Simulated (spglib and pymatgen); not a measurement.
Here is the system:

```
CELL_PARAMETERS angstrom
      4.41762     0.00000     0.00000
     -2.20881     3.82577     0.00000
      0.00000     0.00000    11.19199
ATOMIC_POSITIONS crystal
  La 0.33333 0.66667 0.14806
  La 0.66667 0.33333 0.85194
  As 0.00000 0.00000 0.00000
  I  0.33333 0.66667 0.66483
  I  0.66667 0.33333 0.33517
```

Task: Find the space group, the conventional cell and the occupied Wyckoff positions.

Result: Trigonal, point group -3m, Pearson symbol hP5; the primitive cell holds 5 atoms. Sites, in one of the equivalent choices of origin:

Space group P-3m1 (No. 164); a = b = 4.418 Å, c = 11.192 Å, α = β = 90.00°, γ = 120.00°

| atom | site | symmetry | x | y | z |
|---|---|---|---|---|---|
| La | 2d | 3m. | 0.3333 | 0.6667 | 0.1481 |
| As | 1a | -3m. | 0.0000 | 0.0000 | 0.0000 |
| I | 2d | 3m. | 0.6667 | 0.3333 | 0.3352 |

Coordinates from mp-1206607 of the Materials Project (computed, not measured). (spglib and pymatgen; tolerance 0.01 Å.)
